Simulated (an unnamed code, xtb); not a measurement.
One start relaxed at several levels (xtb for GFN2-xTB, else the unnamed code in def2-TZVP; the unnamed code runs unrestricted): CAl3, start arrangement: tetrahedron, atoms in the order C-Al-Al-Al.

```xyz
4

C      0.3997     0.8473     0.8919
Al    -0.1981     0.6219    -1.1274
Al    -1.1117    -0.5513     0.3966
Al     0.9101    -0.9181    -0.1611
```
Charge 0, spin multiplicity 2.

Saddle points are followed down their imaginary modes. Bonds are judged by distance (1.2 times the sum of covalent radii, 1.32 for bridging hydrogen, 1.5 where pieces are held stiffly; atoms across a flat four-ring of two O, N, S or halogen bridges, and doubly bridged s-block atoms, are not joined).

The multiplicity alone is fixed; the levels may sit in different spatial states.

| level | first stationary point | lowering from it (kcal/mol) | final structure | point group | Al–C bonds (Å) | lowest mode (cm⁻¹) | rough cost (core-s, shared machine) |
|---|---|---|---|---|---|---|---|
| GFN2-xTB | saddle of order 2, 50i, 50i cm⁻¹ | 0.7 | planar, 4 bonds (1 Al with 1 neighbour, 2 Al with 2 neighbours, 1 C with 3 neighbours) | C2v | 1.924 to 1.948 | 44 | - |
| PBE-D3(BJ) | first-order saddle, 85i cm⁻¹ | 0.0 | planar, 3 bonds (3 Al with 1 neighbour, 1 C with 3 neighbours) | C2v | 1.851 to 1.938 | 59i | 300 |

The multiplicity was held at 2; other spin states were not compared, and one may lie lower.
GFN2-xTB: This xTB method has no spin polarisation; the multiplicity only sets the occupations.
PBE-D3(BJ): At the end point <S²> = 0.76.
